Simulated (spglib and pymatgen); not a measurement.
**K2Ti(TeO4)3 structure problem**

```cif
data_K4O24Te6Ti2
_chemical_formula_sum 'K4 Ti2 Te6 O24'
_space_group_name_H-M_alt 'C2'
_space_group_IT_number 5
_space_group_name_Hall 'C 2y'
_cell_length_a 12.47464
_cell_length_b 7.25661
_cell_length_c 7.21744
_cell_angle_alpha 90.000
_cell_angle_beta 124.914
_cell_angle_gamma 90.000
loop_
_atom_site_label
_atom_site_type_symbol
_atom_site_symmetry_multiplicity
_atom_site_Wyckoff_symbol
_atom_site_fract_x
_atom_site_fract_y
_atom_site_fract_z
_atom_site_occupancy
K1 K 4 c 0.35950 0.46670 0.61230 1
Ti1 Ti 2 a 0.00000 0.49730 0.00000 1
Te1 Te 4 c 0.24980 0.74890 0.00070 1
Te2 Te 2 b 0.50000 0.99840 0.50000 1
O1 O 4 c 0.32660 0.49930 0.07330 1
O2 O 4 c 0.06670 0.50150 0.32060 1
O3 O 4 c 0.12800 0.30750 0.06780 1
O4 O 4 c 0.37360 0.19870 0.32600 1
O5 O 4 c 0.12680 0.69300 0.06670 1
O6 O 4 c 0.12770 0.30060 0.67320 1
```

**Question.** Treat the ions as point charges K +1, Ti +4, Te +6, O -2: what are the Madelung potentials and the lattice sum per formula unit?

**Answer.** Ewald energy -952.62 eV per K2Ti(TeO4)3 (-91914 kJ/mol). Potentials: K (4c) -13.09 V, Ti (2a) -45.72 V, Te (4c) -57.88 V, Te (2b) -57.84 V, O (4c at 0.327, 0.499, 0.073) 28.57 V, O (4c at 0.067, 0.502, 0.321) 25.90 V, O (4c at 0.128, 0.307, 0.068) 25.87 V, O (4c at 0.374, 0.199, 0.326) 28.71 V, O (4c at 0.127, 0.693, 0.067) 25.82 V, O (4c at 0.128, 0.301, 0.673) 28.78 V (zero of potential: the cell average). This is the point-charge term alone, without repulsion, polarisation or covalency.

Coordinates from mp-1223905 of the Materials Project (computed, not measured). By spglib and pymatgen, symprec 0.01 Å.
